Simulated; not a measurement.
**Stack of 2H-WS2 under 2H-WSSe, shifted by two thirds of the diagonal in a perpendicular field**

Wanted: the out-of-plane response of the stack of 2H-WS2 under 2H-WSSe, shifted by two thirds of the diagonal. A positive field points along +c.

Calculated with an electronic-structure code; plane-wave DFT, PBE-D3(BJ), built-in PAW.

### 1. Starting point

The cell holds 6 atoms: 3 S, 2 W and 1 Se. Its edges and angles: a = 3.215 Å, b = 3.215 Å, c = 51.230 Å, α = 90.0°, β = 90.0°, γ = 120.0°. Regions: layer 1: 2H-WS2, 3 atoms (2 S and 1 W); layer 2: 2H-WSSe, 3 atoms (1 Se, 1 W and 1 S). Vacuum lies along c.

As a file:

```cif
data_structure
_symmetry_space_group_name_H-M 'P 1'
_symmetry_Int_Tables_number 1
_cell_length_a 3.2150
_cell_length_b 3.2150
_cell_length_c 51.2304
_cell_angle_alpha 90.000
_cell_angle_beta 90.000
_cell_angle_gamma 120.000
_cell_volume 458.59
loop_
_atom_site_label
_atom_site_type_symbol
_atom_site_fract_x
_atom_site_fract_y
_atom_site_fract_z
_atom_site_occupancy
S1 S 0.33333 0.66667 0.40113 1
W2 W 0.00000 0.00000 0.43505 1
S3 S 0.33333 0.66667 0.46897 1
Se4 Se 0.00000 0.00000 0.52851 1
W5 W 0.66667 0.33333 0.56580 1
S6 S 0.00000 0.00000 0.59887 1
```

### 2. Relaxing the slab

The starting cell is a guess, so the in-plane lattice and the atoms are relaxed first, with the slab cut off from its images along the normal.

File input.yaml:

```yaml
crystal:
  lattice:
    - [3.215, 0.0, 0.0]
    - [-1.6075, 2.7842716732, 0.0]
    - [0.0, 0.0, 51.2304330413]
  atoms:
    - { symbol: S, position: [0.3333333333, 0.6666666667, 0.4011287584] }
    - { symbol: W, position: [0.0, 0.0, 0.4350501995] }
    - { symbol: S, position: [0.3333333333, 0.6666666667, 0.4689716406] }
    - { symbol: Se, position: [0.0, 0.0, 0.5285065659] }
    - { symbol: W, position: [0.6666666667, 0.3333333333, 0.5658031456] }
    - { symbol: S, position: [0.0, 0.0, 0.5988712416] }
  periodic: [true, true, false]
kpoints:
  mp_grid: { grid: [12, 12, 1] }
hamiltonian:
  xc: pbe
  dispersion: d3bj
scf:
  occupations: { method: fermi_dirac, width: 0.05 }
  convergence: { dr2_threshold: 1.0e-09 }
relax:
  f_tol: 0.004
  max_steps: 90
  cell: {}
output:
  write_potential: true
  write_density: true
  volumetric_format: npy
```

Command:

```console
$ dft run input.yaml --threads 2 --pin off --max-ram 3072MiB --backend cpu --events-out ev --progress --plain --runs-dir out
```

Numbers of over 12 decimals in the logs are rounded to 6 here.

Output:

```text
Warning: relax.cell: scf.convergence.dr2_threshold = 1e-9 eV is looser than the 1.4806247862e-10 eV advised for a relaxation that steers and ends on the stress (1e-10 eV for each atom of the cell: 6, times the square of relax.cell.stress_2d_tol = 0.05 N/m over 20.1 Å (the atoms' height at the walk's start and 5 Å past either face), 2.484e-2 GPa, over a crystal's default 0.05). What an SCF threshold leaves in a stress goes as its square root, and in the free energy as the threshold itself, and one threshold admits the most on a small cell: [figures from the program's tests cut] Set scf.convergence.dr2_threshold to 1.4806247862e-10 eV or tighter. [rest of the remark cut]
Engine: dft, aarch64-unknown-linux-gnu
Pseudopotentials: kind: paw
Pseudopotential: S, paw, valence charge 6, recommended cutoff 420 eV (normal), S.paw
Pseudopotential: W, paw, valence charge 14, recommended cutoff 420 eV (normal), W.paw
Pseudopotential: Se, paw, valence charge 16, recommended cutoff 420 eV (normal), Se.paw
Functional definition: PBE
  parameter kappa = 0.804
  parameter beta = 0.066725
  exchange = pbe_x(kappa = kappa, mu = beta*pi^2/3)
  correlation = pbe_c(beta = beta)
Crystal: 6 atoms, lattice volume = 458.586 Å³
Basis set: ecut = 420 eV, 9111 PW (Γ), exchange–correlation on 48×48×720 points (8 copies of the dense FFT grid, shifted against one another)
Bands: 38, of which v1, the nominal top of the filled ones, is band 31 counted from 1 (30 counted from 0)
Symmetry: 6 space group operations
Space group: P3m1 (ITA 156), of the structure as read, at distance tolerance 7.7e-5 Å
k-points: 19 of 144 (time reversal used)
Non-local potential: S, projectors of the file, l = 0: 2, l = 1: 2, l = 2: 2
Non-local potential: W, projectors of the file, l = 0: 3, l = 1: 2, l = 2: 2, l = 3: 1
Non-local potential: Se, projectors of the file, l = 0: 2, l = 1: 2, l = 2: 3, l = 3: 1
PAW form: soft (Blöchl's): semilocal exchange-correlation on the pseudo side does not see the compensation charge
PAW one-centre angular grid: S, 110 points (default); XC on 64 Gauss nodes
PAW one-centre angular grid: W, 590 points (default); XC on 64 Gauss nodes
PAW one-centre angular grid: Se, 590 points (default); XC on 64 Gauss nodes
Initial density: superposition of atomic densities (neutral atoms: chi_scale 0, normalization atom), corrected by the library's trained network
Initial wavefunctions: pseudopotential atomic-orbital guess
Functional: x = pbe(κ = 0.804, μ = 0.219515), c = pbe(β = 0.066725)
SCF iter   1: F=—  HF=-28950.574221 eV  |F-HF|=—  |Δ(HF+E_count)|=         —  Δρ=2.73e-3  dr2=5.80e-2  ethr=1.77e-3  ⟨swp⟩=14.3  Hψ=4793  notcnv=0
preconditioner: auto → Resta (q_TF=auto, 1.955 Å⁻¹)  ε∞=2.8  [insulator: Δε(μ)=0.997 eV  Ē_g=7.730 eV  σ=0.050 eV  W_gap=1.00  n_scr=30 (ndim 8)  ℏωp=10.4 eV  f_vac=0.731  D(μ)=0.00/eV (n_scr^D=0)  ε∞_Penn≈2.8  vacuum switching on, ρ_ref=4.3e-3 e/Å³]
SCF iter   2: F=—  HF=-28950.582820 eV  |F-HF|=—  |Δ(HF+E_count)|=   8.60e-3  Δρ=1.82e-3  dr2=1.01e-1  ethr=9.36e-5  ⟨swp⟩=3.3  Hψ=1757  notcnv=0  defer=24
SCF iter   3: F=—  HF=-28950.580150 eV  |F-HF|=—  |Δ(HF+E_count)|=   2.67e-3  Δρ=1.29e-3  dr2=3.47e-2  ethr=9.36e-5  ⟨swp⟩=3.7  Hψ=1268  notcnv=0  defer=25
SCF iter   4: F=—  HF=-28950.580029 eV  |F-HF|=—  |Δ(HF+E_count)|=   1.21e-4  Δρ=6.21e-4  dr2=7.85e-3  ethr=5.60e-5  ⟨swp⟩=1.8  Hψ=958  notcnv=0  defer=19
SCF iter   5: F=—  HF=-28950.579948 eV  |F-HF|=—  |Δ(HF+E_count)|=   8.08e-5  Δρ=2.26e-4  dr2=7.50e-4  ethr=1.27e-5  ⟨swp⟩=3.1  Hψ=1144  notcnv=0  defer=19
SCF iter   6: F=—  HF=-28950.580007 eV  |F-HF|=—  |Δ(HF+E_count)|=   5.86e-5  Δρ=9.01e-5  dr2=7.44e-5  ethr=1.21e-6  ⟨swp⟩=3.2  Hψ=1275  notcnv=0  defer=19
SCF iter   7: F=—  HF=-28950.579972 eV  |F-HF|=—  |Δ(HF+E_count)|=   3.50e-5  Δρ=5.21e-5  dr2=3.50e-5  ethr=1.20e-7  ⟨swp⟩=3.1  Hψ=1300  notcnv=0  defer=19
SCF iter   8: F=—  HF=-28950.579970 eV  |F-HF|=—  |Δ(HF+E_count)|=   1.34e-6  Δρ=2.17e-5  dr2=5.82e-6  ethr=5.64e-8  ⟨swp⟩=2.1  Hψ=988  notcnv=0  defer=19
SCF iter   9: F=—  HF=-28950.579839 eV  |F-HF|=—  |Δ(HF+E_count)|=   1.31e-4  Δρ=6.66e-6  dr2=7.13e-7  ethr=9.38e-9  ⟨swp⟩=2.8  Hψ=1262  notcnv=0  defer=19
SCF iter  10: F=—  HF=-28950.579840 eV  |F-HF|=—  |Δ(HF+E_count)|=   3.11e-7  Δρ=5.88e-6  dr2=5.43e-7  ethr=1.15e-9  ⟨swp⟩=3.0  Hψ=1332  notcnv=0  defer=19
SCF iter  11: F=—  HF=-28950.579840 eV  |F-HF|=—  |Δ(HF+E_count)|=   7.74e-9  Δρ=1.47e-6  dr2=2.84e-8  ethr=8.75e-10  ⟨swp⟩=2.7  Hψ=1041  notcnv=0  defer=19
SCF iter  12: F=—  HF=-28950.579840 eV  |F-HF|=—  |Δ(HF+E_count)|=   5.78e-9  Δρ=5.79e-7  dr2=4.26e-9  ethr=4.58e-11  ⟨swp⟩=3.7  Hψ=1572  notcnv=0  defer=19
SCF iter  13: F=-28950.579840 eV  HF=-28950.579840 eV  |F-HF|=3.60e-10  |Δ(HF+E_count)|=  8.91e-10  Δρ=2.18e-7  dr2=5.90e-10  ethr=1.61e-12  ⟨swp⟩=12.5  Hψ=5859  notcnv=0
SCF 1 converged in 13 iterations: F = -28950.579840 eV  dr2 = 5.90e-10
  greatest PAW one-centre occupation: 1.000 electrons in one spin orbital (limit 2), on the Se atom at site 3 (counted from 0), in its partial waves of l = 2
relax step   1: F+E_penalty+E_count = -28950.57983962 eV  Δ(F+E_penalty+E_count) = +0.000e0 eV  max|allowed force component| = 2.807e0 eV/Å  Δτ_max = 0.0000 Å  P = -13.077 N/m  Ω = 458.586 Å³  fix = [c, alpha, beta]  reactions: c -0.000 N/m  (13 SCF iters, accepted)
Crystal: 6 atoms, lattice volume = 452.969 Å³
Basis set: ecut = 420 eV, 8967 PW (Γ), exchange–correlation on 48×48×720 points (8 copies of the dense FFT grid, shifted against one another)
Initial density: handed on by an earlier stage of this run
Initial wavefunctions: those handed on with the density
iter 1 solved again at ethr=7.58e-4 eV; its pass at ethr=3.10e-3 eV (dr2=4.70e-1 eV) is discarded
SCF iter   1: F=—  HF=-28951.655479 eV  |F-HF|=—  |Δ(HF+E_count)|=         —  Δρ=7.68e-3  dr2=4.88e-1  ethr=7.58e-4  ⟨swp⟩=2.2  Hψ=5698  notcnv=0
preconditioner: auto → Resta (q_TF=auto, 1.959 Å⁻¹)  ε∞=2.6  [insulator: Δε(μ)=0.975 eV  Ē_g=8.389 eV  σ=0.050 eV  W_gap=1.00  n_scr=30 (ndim 8)  ℏωp=10.5 eV  f_vac=0.739  D(μ)=0.00/eV (n_scr^D=0)  ε∞_Penn≈2.6  vacuum switching on, ρ_ref=5.1e-3 e/Å³]
SCF iter   2: F=—  HF=-28951.601429 eV  |F-HF|=—  |Δ(HF+E_count)|=   5.40e-2  Δρ=4.40e-3  dr2=2.10e-1  ethr=7.58e-4  ⟨swp⟩=3.7  Hψ=1347  notcnv=0
SCF iter   3: F=—  HF=-28951.569441 eV  |F-HF|=—  |Δ(HF+E_count)|=   3.20e-2  Δρ=2.21e-3  dr2=1.87e-2  ethr=3.39e-4  ⟨swp⟩=3.1  Hψ=1290  notcnv=0  defer=28
SCF iter   4: F=—  HF=-28951.569066 eV  |F-HF|=—  |Δ(HF+E_count)|=   3.75e-4  Δρ=7.75e-4  dr2=1.44e-2  ethr=3.02e-5  ⟨swp⟩=2.9  Hψ=1508  notcnv=0  defer=28
[...]
SCF iter   7: F=—  HF=-28951.615341 eV  |F-HF|=—  |Δ(HF+E_count)|=   9.06e-4  Δρ=1.06e-4  dr2=7.98e-5  ethr=1.26e-6  ⟨swp⟩=3.0  Hψ=1541  notcnv=0  defer=17
SCF iter   8: F=—  HF=-28951.615295 eV  |F-HF|=—  |Δ(HF+E_count)|=   4.55e-5  Δρ=3.63e-5  dr2=8.09e-6  ethr=1.29e-7  ⟨swp⟩=3.3  Hψ=1387  notcnv=0  defer=17
SCF iter   9: F=—  HF=-28951.615295 eV  |F-HF|=—  |Δ(HF+E_count)|=   9.20e-8  Δρ=1.48e-5  dr2=1.84e-6  ethr=1.30e-8  ⟨swp⟩=3.4  Hψ=1540  notcnv=0  defer=17
SCF iter  10: F=—  HF=-28951.615167 eV  |F-HF|=—  |Δ(HF+E_count)|=   1.28e-4  Δρ=7.33e-6  dr2=6.42e-7  ethr=2.96e-9  ⟨swp⟩=3.1  Hψ=1294  notcnv=0  defer=21
SCF iter  11: F=—  HF=-28951.615167 eV  |F-HF|=—  |Δ(HF+E_count)|=   1.64e-8  Δρ=3.22e-6  dr2=4.65e-8  ethr=1.04e-9  ⟨swp⟩=3.1  Hψ=1457  notcnv=0  defer=21
SCF iter  12: F=—  HF=-28951.615167 eV  |F-HF|=—  |Δ(HF+E_count)|=   4.39e-8  Δρ=9.17e-7  dr2=3.66e-9  ethr=7.50e-11  ⟨swp⟩=3.3  Hψ=1339  notcnv=0  defer=21
SCF iter  13: F=—  HF=-28951.615167 eV  |F-HF|=—  |Δ(HF+E_count)|=   5.62e-9  Δρ=4.63e-7  dr2=6.40e-9  ethr=1.61e-12  ⟨swp⟩=13.7  Hψ=6352  notcnv=0
SCF iter  14: F=-28951.615167 eV  HF=-28951.615167 eV  |F-HF|=1.89e-10  |Δ(HF+E_count)|=  9.71e-10  Δρ=2.38e-7  dr2=9.51e-10  ethr=1.61e-12  ⟨swp⟩=10.2  Hψ=5441  notcnv=0
SCF 3 converged in 14 iterations: F = -28951.615167 eV  dr2 = 9.51e-10
relax step   3: F+E_penalty+E_count = -28951.61516732 eV  Δ(F+E_penalty+E_count) = -4.762e-2 eV  max|allowed force component| = 1.451e-1 eV/Å  Δτ_max = 0.1926 Å  P = +0.197 N/m  Ω = 449.507 Å³  energy of the carried Pulay correction = +3.333e-4 eV  fix = [c, alpha, beta]  reactions: c +0.000 N/m  (14 SCF iters, accepted)
[...]
relax step   4: F+E_penalty+E_count = -28951.61602416 eV  Δ(F+E_penalty+E_count) = -8.568e-4 eV  max|allowed force component| = 2.683e-2 eV/Å  Δτ_max = 0.0713 Å  P = +0.105 N/m  Ω = 451.089 Å³  energy of the carried Pulay correction = +2.747e-4 eV  fix = [c, alpha, beta]  reactions: c +0.000 N/m  (14 SCF iters, accepted)
[...]
relax step   5: F+E_penalty+E_count = -28951.61714625 eV  Δ(F+E_penalty+E_count) = -1.122e-3 eV  max|allowed force component| = 2.766e-2 eV/Å  Δτ_max = 0.0388 Å  P = -0.045 N/m  Ω = 451.208 Å³  energy of the carried Pulay correction = +2.703e-4 eV  fix = [c, alpha, beta]  reactions: c -0.000 N/m  (12 SCF iters, accepted)
[...]
relax step   6: F+E_penalty+E_count = -28951.61721277 eV  Δ(F+E_penalty+E_count) = -6.652e-5 eV  max|allowed force component| = 8.162e-4 eV/Å  Δτ_max = 0.0050 Å  P = -0.008 N/m  Ω = 451.025 Å³  energy of the carried Pulay correction = +2.771e-4 eV  fix = [c, alpha, beta]  reactions: c -0.000 N/m  (10 SCF iters, accepted)
Initial wavefunctions: pseudopotential atomic-orbital guess (no wavefunctions were taken with the density)
iter 1 solved again at ethr=1.20e-7 eV; its pass at ethr=3.10e-3 eV (dr2=7.41e-5 eV) is discarded
SCF iter   1: F=—  HF=-28951.616934 eV  |F-HF|=—  |Δ(HF+E_count)|=         —  Δρ=1.42e-5  dr2=1.29e-7  ethr=1.20e-7  ⟨swp⟩=7.2  Hψ=9097  notcnv=0
preconditioner: auto → Resta (q_TF=auto, 1.960 Å⁻¹)  ε∞=2.5  [insulator: Δε(μ)=1.062 eV  Ē_g=8.473 eV  σ=0.050 eV  W_gap=1.00  n_scr=30 (ndim 8)  ℏωp=10.5 eV  f_vac=0.745  D(μ)=0.00/eV (n_scr^D=0)  ε∞_Penn≈2.5  vacuum switching on, ρ_ref=5.2e-3 e/Å³]
SCF iter   2: F=—  HF=-28951.616882 eV  |F-HF|=—  |Δ(HF+E_count)|=   5.17e-5  Δρ=7.15e-6  dr2=3.35e-8  ethr=2.08e-10  ⟨swp⟩=4.5  Hψ=2134  notcnv=0
SCF iter   3: F=—  HF=-28951.616882 eV  |F-HF|=—  |Δ(HF+E_count)|=   2.26e-8  Δρ=1.36e-6  dr2=2.85e-8  ethr=5.41e-11  ⟨swp⟩=2.9  Hψ=1498  notcnv=0
SCF iter   4: F=—  HF=-28951.616882 eV  |F-HF|=—  |Δ(HF+E_count)|=   2.72e-9  Δρ=5.94e-7  dr2=3.66e-9  ethr=4.59e-11  ⟨swp⟩=3.1  Hψ=1174  notcnv=0
SCF iter   5: F=-28951.616882 eV  HF=-28951.616882 eV  |F-HF|=8.73e-11  |Δ(HF+E_count)|=  8.73e-11  Δρ=2.97e-7  dr2=5.92e-10  ethr=1.61e-12  ⟨swp⟩=14.7  Hψ=7084  notcnv=0
SCF 7 converged in 5 iterations: F = -28951.616882 eV  dr2 = 5.92e-10
relax step   7: F+E_penalty+E_count = -28951.61688208 eV  Δ(F+E_penalty+E_count) = +3.307e-4 eV  max|allowed force component| = 8.622e-4 eV/Å  Δτ_max = 0.0000 Å  P = -0.004 N/m  Ω = 451.025 Å³  fix = [c, alpha, beta]  reactions: c -0.000 N/m  stress off target by 3.58e-3 N/m on what of the cell is left free  SCF on the basis re-selected at this cell (its energy is not comparable with the rows above)  (5 SCF iters)
basis re-selected at this cell: Δ(F+E_penalty+E_count) = +3.307e-4 eV, ΔP = +0.005 N/m vs the last step (what re-selecting the basis moved, of the pressure what is left beyond the Pulay correction that the steps carried, after the strain that the cell walked since its last selection, with what the two solves' SCF thresholds leave and, on support functions, any second-order correction that the steps lacked; it is no m [...]
SCF converged after 5 iterations
Free energy (F): -28951.616882 eV
Harris-Foulkes:  -28951.616882 eV  (|F-HF|=8.73e-11)
Internal energy: -28951.616881 eV  (E = F + TS)
E sigma→0 (E₀):  -28951.616882 eV
Entropy (-TS):   -0.000001 eV (-0.000 meV/atom)
Fermi energy:    -4.830487 eV
--- Per-component energies (eV) ---
  E_band       = -1774.561783
  E_kinetic    = 1344.841818
  E_local      = -369102.950045  (includes V_loc(G=0)·N_el)
  E_nonlocal   = -509.059808
  E_hartree    = 183690.168703
  E_xc         = -931.793976
  E_vxc        = -841.323304  (∫ρ·V_xc dr)
  E_paw        = -20837.351766  (= ΣΔE_a)
  E_vpaw       = -46.403294  (= ΣTr[D̂ρ^β])
  E_aug_tail   = -0.000719  (compensation charges beyond the density's cutoff)
  E_ewald      = 177396.798611
  E_disp       = -2.269698  (pairwise vdW)
  E_smearing   = -0.000001  (= −TS)
  E_closure    = 0.000000  (closes the sum)
  Σ components = -28951.616882   (vs F -28951.616882, Δ=0.00e0)
--- Forces (eV/Å), atoms counted from 1 ---
  atom   1  S     -0.00000000     0.00000000     0.00002453
  atom   2  W      0.00000000     0.00000000     0.00048946
  atom   3  S      0.00000000    -0.00000000     0.00074711
  atom   4  Se     0.00000000    -0.00000000    -0.00086319
  atom   5  W      0.00000000     0.00000000     0.00003082
  atom   6  S      0.00000000    -0.00000000    -0.00043482
  max |Σ_I F_I| component: 6.09e-6 eV/Å
--- 2D stress c σ (N/m, compression-positive) ---
       -0.003581      -0.000000       0.000000
       -0.000000      -0.003581       0.000000
        0.000000       0.000000      -0.000000
  P = ½ c Tr σ = -0.0036 N/m
--- Band table (eV; the first three rows and the last of 19) ---
  k-point 0: bands = [... 27 lower, -6.5122, -6.5122, -6.0197, -5.4083, -3.2311, -3.2311, -3.0692, -3.0692, ... 3 higher]
  k-point 1: bands = [... 27 lower, -6.6738, -6.5808, -6.0300, -5.5169, -3.3215, -3.2821, -3.1740, -3.0170, ... 3 higher]
  k-point 2: bands = [... 27 lower, -6.9490, -6.7653, -6.3232, -5.8288, -3.6784, -3.3949, -3.3169, -2.9524, ... 3 higher]
  k-point 18: bands = [... 27 lower, -8.4706, -7.8280, -6.1031, -5.3685, -4.3069, -3.4258, -2.7962, -2.5334, ... 3 higher]
  the weakly bound empty levels are not read free of the cell's end (no_gap_told)
--- Relaxed structure (6 steps of the walk, 6 accepted, 1 SCFs on fresh bases) ---
  F+E_penalty+E_count = -28951.61688208 eV   max|allowed force component| = 8.622e-4 eV/Å   (the final SCF, on the basis selected at the relaxed cell)
  cell:  # Å, volume = 451.0246 Å³
    - [3.188385, 0, 0]
    - [-1.594193, 2.761222, 0]
    - [0, 0, 51.2304330413]
  atoms:
    - { symbol: S, position: [0.333333, 0.666667, 0.408134] }
    - { symbol: W, position: [-8.047456894480162e-18, -1.850371707924007e-17, 0.438686] }
    - { symbol: S, position: [0.333333, 0.666667, 0.469208] }
    - { symbol: Se, position: [-1.2730851206905164e-17, -1.8503717079240062e-17, 0.528172] }
    - { symbol: W, position: [0.666667, 0.333333, 0.561891] }
    - { symbol: S, position: [-2.015518976531618e-17, -1.8503717079240055e-17, 0.592241] }
```

It took 5.2 min on 2 threads of Arm Neoverse N1, shared host; peak memory 0.84 GiB.

Step by step:

| step | energy less that of the first step (eV) | largest force component (eV/Å) | volume (Å³) |
| --- | --- | --- | --- |
| 1 | 0.0000 | 2.8072 | 458.59 |
| 2 | -0.9877 | 1.0015 | 452.97 |
| 3 | -1.0353 | 0.1451 | 449.51 |
| 4 | -1.0362 | 0.0268 | 451.09 |
| 5 | -1.0373 | 0.0277 | 451.21 |
| 6 | -1.0374 | 0.0008 | 451.02 |
| 7* | -1.0370 | 0.0009 | 451.02 |

Relaxation steps marked * repeat the geometry before them on a plane-wave basis chosen anew for their cell, so energy and pressure can jump there.

Forces are held to the 6 operations that the run works with; a distortion that breaks them can't arise in this run.

| cell as run | before | after | change |
| --- | --- | --- | --- |
| a (Å) | 3.215 | 3.188 | -0.8 % |
| b (Å) | 3.215 | 3.188 | -0.8 % |

The atoms that moved most (Å, along periodic axes as changes of fractional coordinates times the final cell, across vacuum about the mean position):

| atom | dx | dy | dz | length |
| --- | --- | --- | --- | --- |
| S1 | 0.000 | 0.000 | 0.359 | 0.359 |
| S6 | 0.000 | 0.000 | -0.340 | 0.340 |
| W5 | 0.000 | 0.000 | -0.200 | 0.200 |
| W2 | 0.000 | 0.000 | 0.186 | 0.186 |
| Se4 | 0.000 | 0.000 | -0.017 | 0.017 |
| S3 | 0.000 | 0.000 | 0.012 | 0.012 |

The relaxed structure:

```cif
data_structure
_symmetry_space_group_name_H-M 'P 1'
_symmetry_Int_Tables_number 1
_cell_length_a 3.1884
_cell_length_b 3.1884
_cell_length_c 51.2304
_cell_angle_alpha 90.000
_cell_angle_beta 90.000
_cell_angle_gamma 120.000
_cell_volume 451.02
loop_
_atom_site_label
_atom_site_type_symbol
_atom_site_fract_x
_atom_site_fract_y
_atom_site_fract_z
_atom_site_occupancy
S1 S 0.33333 0.66667 0.40813 1
W2 W 0.00000 0.00000 0.43869 1
S3 S 0.33333 0.66667 0.46921 1
Se4 Se 0.00000 0.00000 0.52817 1
W5 W 0.66667 0.33333 0.56189 1
S6 S 0.00000 0.00000 0.59224 1
```

The lattice constant a goes from 3.215 to 3.188 Å.

[end of part 1 of 2]

[Logs are printed without paths, hosts, clocks, repeated set-up lines and the standing remarks that a program may print on its own settings, such as how far it seeks lower states.]

[Hosts, paths, dates, database ids (printed as entryN), source tags and the programs' standing remarks are cut or masked in the printed files.]

[Maps of the electrostatic potential energy from the program leave out the sawtooth potential of an applied field or a dipole correction, so their vacuum need not be flat; planar profiles and work functions include it.]
